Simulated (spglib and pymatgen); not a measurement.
Gd3MnB7: orthorhombic, a = 3.4483 Å, b = 15.9090 Å, c = 9.3708 Å, α = 90.00°, β = 90.00°, γ = 90.00°.

Q: Compute d for (3 -1 -2) and (3 0 -2) and their interplanar angle.

A: d(3 -1 -2) = 1.114 Å, d(3 0 -2) = 1.116 Å, angle between normals 4.0°; both lie in the zone [203].

Q: Give the spacings of the planes (213) and (312) and the angle between them.

A: d(213) = 1.503 Å, d(312) = 1.114 Å, angle between normals 15.1°; both lie in the zone [-1 5 -1].

Q: Give the spacings of the planes (-2 3 3) and (2 3 -1) and the angle between them.

A: d(-2 3 3) = 1.452 Å, d(2 3 -1) = 1.615 Å, angle between normals 141.8°; both lie in the zone [-3 1 -3].

Structure: Materials Project mp-976437, relaxed with DFT. Worked out with spglib and pymatgen to 0.01 Å.
